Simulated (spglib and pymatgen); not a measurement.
## Yb₅Sn₃ in P6₃/mcm

Space group P6₃/mcm (No. 193); a = b = 9.343 Å, c = 6.684 Å, α = β = 90.00°, γ = 120.00°

| atom | site | symmetry | x | y | z |
|---|---|---|---|---|---|
| Yb | 4d | 3.2 | 0.3333 | 0.6667 | 0.0000 |
| Yb | 6g | m2m | 0.2690 | 0.2690 | 0.7500 |
| Sn | 6g | m2m | 0.3875 | 0.3875 | 0.2500 |

Task: How many optical modes are there at Γ, of which symmetry, and which show in IR and Raman spectra?

Result: Point group 6/mmm, 16 atoms in the primitive cell, 48 modes. Γ = 2A1g + 3A2g + B1g + 2B2g + 3E1g + 5E2g + 3A2u + 3B1u + 2B2u + 5E1u + 3E2u. Acoustic: A2u + E1u. IR active: 2A2u + 4E1u. Raman active: 2A1g + 3E1g + 5E2g. Silent: 3A2g + B1g + 2B2g + 3B1u + 2B2u + 3E2u. (Labels as in phonopy's character tables, standard setting.)

The structure is the DFT-relaxed one (GGA, GGA+U or r2SCAN) of Materials Project entry mp-979912. Analysis: spglib and pymatgen, 0.01 Å.
